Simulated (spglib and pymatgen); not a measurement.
Space group Fm-3m (No. 225); a = b = c = 7.6653 Å, α = β = γ = 90.00°

| atom | site | symmetry | x | y | z |
|---|---|---|---|---|---|
| Re | 4b | m-3m | 0.5000 | 0.5000 | 0.5000 |
| W | 4a | m-3m | 0.0000 | 0.0000 | 0.0000 |
| O | 24e | 4m.m | 0.0000 | 0.0000 | 0.2530 |

Q: Which lines does a powder of this crystal give with Co Kα radiation (λ = 1.79026 Å)?

A: Simulated powder pattern, Co Kα, λ = 1.79026 Å (kinematic, ideal powder, no thermal factors, no anomalous dispersion; the 30 strongest lines at most, above 1 %, up to 2θ = 90°):

```tsv
2θ (°)	d (Å)	I/Imax (%)	hkl
27.01	3.833	100	(200)
38.57	2.710	56	(220)
47.72	2.213	14	(222)
55.69	1.916	19	(400)
62.97	1.714	40	(420)
69.79	1.565	23	(422)
82.69	1.355	12	(440)
88.96	1.278	21	(442)+(600)
```

Coordinates from mp-1404693 of the Materials Project (computed, not measured). Analysis: spglib and pymatgen, 0.01 Å.
